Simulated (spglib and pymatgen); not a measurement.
Space group P6₃/mmc (No. 194); a = b = 8.514 Å, c = 8.253 Å, α = β = 90.00°, γ = 120.00°

```json
[
 {"atom": "Tm", "site": "2b", "symmetry": "-6m2", "x": "0.0000", "y": "0.0000", "z": "0.2500"},
 {"atom": "Tm", "site": "2d", "symmetry": "-6m2", "x": "0.6667", "y": "0.3333", "z": "0.2500"},
 {"atom": "Ga", "site": "6g", "symmetry": ".2/m.", "x": "0.5000", "y": "0.5000", "z": "0.5000"},
 {"atom": "Fe", "site": "4f", "symmetry": "3m.", "x": "0.3333", "y": "0.6667", "z": "0.1113"},
 {"atom": "Fe", "site": "12j", "symmetry": "m..", "x": "0.0263", "y": "0.3476", "z": "0.2500"},
 {"atom": "Fe", "site": "12k", "symmetry": ".m.", "x": "0.3296", "y": "0.1648", "z": "0.0130"}
]
```

Question: How many optical modes are there at Γ, of which symmetry, and which show in IR and Raman spectra?

Answer: Point group 6/mmm, 38 atoms in the primitive cell, 114 modes. Γ = 5A1g + 3A2g + 6B1g + 2B2g + 6E1g + 10E2g + 3A1u + 8A2u + 4B1u + 7B2u + 13E1u + 9E2u. Acoustic: A2u + E1u. IR active: 7A2u + 12E1u. Raman active: 5A1g + 6E1g + 10E2g. Silent: 3A2g + 6B1g + 2B2g + 3A1u + 4B1u + 7B2u + 9E2u. (Labels as in phonopy's character tables, standard setting.)

Question: Can this crystal be polar, piezoelectric or chiral, and how many independent tensor components has it?

Answer: 
* **Point group**: 6/mmm
* **Centre of inversion**: yes
* **Chiral (Sohncke) group**: no
* **Spontaneous polarisation**: forbidden
* **Dielectric tensor**: 2 independent; non-zero ε11, ε22, ε33
* **Piezoelectric tensor**: all zero
* **Elastic tensor**: 5 independent; non-zero C11, C12, C13, C22, C23, C33, C44, C55, C66

(Cartesian frame: a along x, b in the xy plane; Voigt indices.)

The structure is the DFT-relaxed one (GGA, GGA+U or r2SCAN) of Materials Project entry mp-1197720. Analysis: spglib and pymatgen, 0.01 Å.
